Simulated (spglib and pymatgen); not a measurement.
Space group Pm-3m (No. 221); a = 3.7229 Å, b = 3.7229 Å, c = 3.7229 Å, α = 90.00°, β = 90.00°, γ = 90.00°

```json
[
 {"atom": "Al", "site": "1a", "symmetry": "m-3m", "x": "0.0000", "y": "0.0000", "z": "0.0000"},
 {"atom": "Co", "site": "3c", "symmetry": "4/mm.m", "x": "0.0000", "y": "0.5000", "z": "0.5000"},
 {"atom": "C", "site": "1b", "symmetry": "m-3m", "x": "0.5000", "y": "0.5000", "z": "0.5000"}
]
```

Decompose the zone-centre vibrations into irreducible representations and say which are IR or Raman active.

Point group m-3m, 5 atoms in the primitive cell, 15 modes. Γ = 4T1u + T2u. Acoustic: T1u. IR active: 3T1u. Raman active: none. Silent: T2u. (Labels as in phonopy's character tables, standard setting.)

The structure is the DFT-relaxed one (GGA, GGA+U or r2SCAN) of Materials Project entry mp-10037. By spglib and pymatgen, symprec 0.01 Å.
